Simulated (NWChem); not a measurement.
Molecule: C$_{2}$H$_{2}$BrCl; SMILES C=C(Cl)Br

```xyz
6

C     -1.8136     0.8044     0.0000
C     -0.5030     0.5711     0.0000
Cl     0.6706     1.8299     0.0000
Br     0.2110    -1.1713     0.0000
H     -2.5249    -0.0223     0.0000
H     -2.1849     1.8309     0.0000
```
Atoms are numbered in this order, from 1.

Computed with NWChem. Structure relaxed at the PBE0/def2-SVP level. Level: PBE0/def2-SVP with SMD (1 M gas to 1 M solution), gas-phase geometry.

Question: Among these, which solvent gives the highest value of “solvation free energy (kcal/mol)”?
A) benzene
B) water
C) ethanol
D) ethylene glycol

Answer: B, water. Values: benzene -3.7; ethanol -3.3; ethylene glycol -1.3; water 0.2
